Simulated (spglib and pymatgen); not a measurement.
Here is the system:

```
Sm2CdSb4
1.0
    4.29013     0.00000     0.00000
    0.00000     4.29013     0.00000
    0.00000     0.00000    11.02397
Sm Cd Sb
2 1 4
Cartesian
  2.14507   0.00000   8.47435
  0.00000   2.14507   2.54962
  2.14507   2.14507   5.51199
  2.14507   0.00000   3.61917
  0.00000   2.14507   7.40480
  2.14507   2.14507   0.00000
  0.00000   0.00000   0.00000
```

What is the symmetry of this crystal? Give space group, standard cell and sites.

Tetragonal, point group -42m, Pearson symbol tP7; the primitive cell holds 7 atoms. Sites, in one of the equivalent choices of origin:

Space group P-4m2 (No. 115); a = 4.2901 Å, b = 4.2901 Å, c = 11.0240 Å, α = 90.00°, β = 90.00°, γ = 90.00°

```
atom  site  symmetry       x       y       z
----  ----  --------  ------  ------  ------
Sm      2g      2mm.  0.0000  0.5000  0.2313
Cd      1c      -4m2  0.5000  0.5000  0.5000
Sb      2g      2mm.  0.5000  0.0000  0.3283
Sb      1b      -4m2  0.5000  0.5000  0.0000
Sb      1a      -4m2  0.0000  0.0000  0.0000
```

Structure: Materials Project mp-1219184, relaxed with DFT. By spglib and pymatgen, symprec 0.01 Å.
